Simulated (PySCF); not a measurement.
Gas-phase reaction: GeHF3 + 4 GeCl4 = 5 GeCl3 + HCl + 3 F

Computed with PySCF and rigid-rotor harmonic-oscillator thermochemistry at 1 bar. † marks an energy on the PBE0/def2-TZVP geometry and frequencies; other levels use their own. MP2 freezes the core. 6-31G* has spherical d functions here. Open shells (unrestricted): GeCl3 (multiplicity 2), F (multiplicity 2, electronic degeneracy 6); the rest are closed-shell singlets. Spin-orbit splitting is ignored; it lowers the true energy and changes the entropy of F. B3LYP is the form with VWN-RPA correlation. Ge: all electrons, no relativistic terms. GeHF3, GeCl3: computed as isolated molecules; such fragments, hydroxides, amides, oligomers or adducts are transient or little studied in the gas. MP2 isn't extrapolated to the basis-set limit; its ΔH°(298 K) is 1898.1 kJ in def2-SVP and 1969.6 kJ in def2-TZVPP. The harmonic model lacks anharmonicity and excited electronic states, which grow with temperature; levels with a mode under 35 cm⁻¹ are left out.

ΔH° and ΔS° at 298 K: B3LYP/6-31G* 1665 kJ, 664 J/K; B3LYP/def2-TZVP† 1686 kJ, 658 J/K; MP2/def2-SVP† 1898 kJ, 658 J/K.

Problem. With the heat capacities included, give log10 K (1 bar) at 500, 600, 1000, 1200, 1800 K from B3LYP/6-31G*, B3LYP/def2-TZVP†, MP2/def2-SVP†.

Solution. 
| T (K) | B3LYP/6-31G* | B3LYP/def2-TZVP† | MP2/def2-SVP† |
|---|---|---|---|
| 500 | -139.2 | -141.7 | -163.9 |
| 600 | -110.2 | -112.4 | -130.9 |
| 1000 | -52.3 | -53.8 | -64.9 |
| 1200 | -37.9 | -39.2 | -48.4 |
| 1800 | -14.1 | -15.0 | -21.2 |
